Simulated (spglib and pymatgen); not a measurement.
## CsBrF: a form to analyse

Here is the system:

```xyz
6
Lattice="-2.1545 2.1545 9.9728 2.1545 -2.1545 9.9728 2.1545 2.1545 -9.9728" Properties=species:S:1:pos:R:3 pbc="T T T"
Cs     0.0000     0.0000    13.3498
Cs     0.0000     0.0000     6.5958
Br     0.0000     0.0000     1.1953
Br     0.0000     0.0000    18.7503
F      0.0000     0.0000    16.2751
F      0.0000     0.0000     3.6706
```

Determine the space group and list the independent atoms.

Tetragonal, point group 4/mmm, Pearson symbol tI12; the primitive cell holds 6 atoms. Sites, in one of the equivalent choices of origin:

Space group I4/mmm (No. 139); a = b = 4.3091 Å, c = 19.9457 Å, α = β = γ = 90.00°

| atom | site | symmetry | x | y | z |
|---|---|---|---|---|---|
| Cs | 4e | 4mm | 0.0000 | 0.0000 | 0.3307 |
| Br | 4e | 4mm | 0.0000 | 0.0000 | 0.0599 |
| F | 4e | 4mm | 0.0000 | 0.0000 | 0.1840 |

Structure: Materials Project mp-22935, relaxed with DFT. (spglib and pymatgen; tolerance 0.01 Å.)
